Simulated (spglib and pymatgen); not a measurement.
Er$_{2}$PbSe$_{4}$: one structure

Data:

```cif
data_Er8Pb4Se16
_chemical_formula_sum 'Er8 Pb4 Se16'
_space_group_name_H-M_alt 'P 1'
_space_group_IT_number 1
_cell_length_a 12.56748
_cell_length_b 4.11241
_cell_length_c 14.94341
_cell_angle_alpha 90.000
_cell_angle_beta 90.000
_cell_angle_gamma 90.000
loop_
_space_group_symop_operation_xyz
  'x, y, z'
loop_
_atom_site_label
_atom_site_type_symbol
_atom_site_fract_x
_atom_site_fract_y
_atom_site_fract_z
_atom_site_occupancy
Er1 Er 0.93913 0.25000 0.11039 1
Er2 Er 0.06087 0.75000 0.88961 1
Er3 Er 0.56087 0.75000 0.61039 1
Er4 Er 0.43913 0.25000 0.38961 1
Er5 Er 0.58151 0.75000 0.09657 1
Er6 Er 0.41849 0.25000 0.90343 1
Er7 Er 0.91849 0.25000 0.59657 1
Er8 Er 0.08151 0.75000 0.40343 1
Pb1 Pb 0.73618 0.75000 0.82972 1
Pb2 Pb 0.26382 0.25000 0.17028 1
Pb3 Pb 0.76382 0.25000 0.32972 1
Pb4 Pb 0.23618 0.75000 0.67028 1
Se1 Se 0.63041 0.25000 0.96989 1
Se2 Se 0.36959 0.75000 0.03011 1
Se3 Se 0.86959 0.75000 0.46989 1
Se4 Se 0.13041 0.25000 0.53011 1
Se5 Se 0.52354 0.25000 0.21407 1
Se6 Se 0.47646 0.75000 0.78593 1
Se7 Se 0.97646 0.75000 0.71407 1
Se8 Se 0.02354 0.25000 0.28593 1
Se9 Se 0.08954 0.75000 0.07688 1
Se10 Se 0.91046 0.25000 0.92312 1
Se11 Se 0.41046 0.25000 0.57688 1
Se12 Se 0.58954 0.75000 0.42312 1
Se13 Se 0.70717 0.25000 0.66976 1
Se14 Se 0.29283 0.75000 0.33024 1
Se15 Se 0.79283 0.75000 0.16976 1
Se16 Se 0.20717 0.25000 0.83024 1
```

### Question
Determine the space group and list the independent atoms.

### Answer
Orthorhombic, point group mmm, Pearson symbol oP28; the primitive cell holds 28 atoms. Sites, in one of the equivalent choices of origin:

Space group Pnma (No. 62); a = 12.567 Å, b = 4.112 Å, c = 14.943 Å, α = 90.00°, β = 90.00°, γ = 90.00°

```tsv
atom	site	symmetry	x	y	z
Er	4c	.m.	0.4391	0.2500	0.3896
Er	4c	.m.	0.0815	0.7500	0.4034
Pb	4c	.m.	0.2638	0.2500	0.1703
Se	4c	.m.	0.1304	0.2500	0.5301
Se	4c	.m.	0.0235	0.2500	0.2859
Se	4c	.m.	0.0895	0.7500	0.0769
Se	4c	.m.	0.2072	0.2500	0.8302
```

Structure: Materials Project mp-569786, relaxed with DFT. Analysis: spglib and pymatgen, 0.01 Å.
